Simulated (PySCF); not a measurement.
C2H6As (SMILES C[As]C), doublet, at a GFN2-xTB geometry. Base run: PBE0/6-31G* in PySCF.

Here is a job for PySCF.
```python
from pyscf import gto, scf, dft, solvent

mol = gto.Mole()
mol.atom = '''
    C     1.422297   -0.263667    0.852385
    As    0.020967    0.119850   -0.485663
    C    -1.491847   -0.133885    0.758601
    H     1.302595   -1.268140    1.257220
    H     2.412936   -0.189888    0.409550
    H     1.365043    0.440782    1.681637
    H    -1.488044   -1.143858    1.167411
    H    -2.441553    0.026308    0.253322
    H    -1.425595    0.565064    1.591828
'''
mol.basis = '6-31g*'
mol.charge = 0
mol.spin = 1
mol.verbose = 4
mol.build()

mf = dft.UKS(mol)
mf.xc = 'pbe0'
mf.kernel()
```

Each row names what was changed in the base input (with any setting that the change needs).

```
change                                                     ΔE vs base (kJ/mol)  dipole (D)
---------------------------------------------------------  -------------------  ----------
base                                                                      0.00        1.45
model = IEF-PCM; solvent = 2-propanol; lebedev_order = 41                -6.27        1.94
model = IEF-PCM; solvent = 2-propanol; vdw_scale = 1.1                   -7.83        1.99
model = IEF-PCM; solvent = methanol                                      -6.50        1.96
model = C-PCM; solvent = 2-propanol                                      -6.43        1.95
model = COSMO; solvent = 2-propanol                                      -6.24        1.93
model = IEF-PCM; solvent = dichloromethane                               -5.62        1.88
model = IEF-PCM; solvent = 2-propanol; r_probe = 0.5                     -2.93        1.75
model = SS(V)PE; solvent = 2-propanol                                    -6.20        1.93
model = IEF-PCM; solvent = toluene                                       -3.03        1.67
model = IEF-PCM; solvent = 2-propanol; lebedev_order = 11                -6.09        1.92
model = IEF-PCM; solvent = dimethylsulfoxide                             -6.60        1.97
```

The base is the gas phase, so ΔE is the electrostatic part of solvation at a fixed geometry, without cavity and dispersion terms.

Open shells are given as the SCF converged; they aren't shown to be the lowest states, and a large step between rows can be another state.
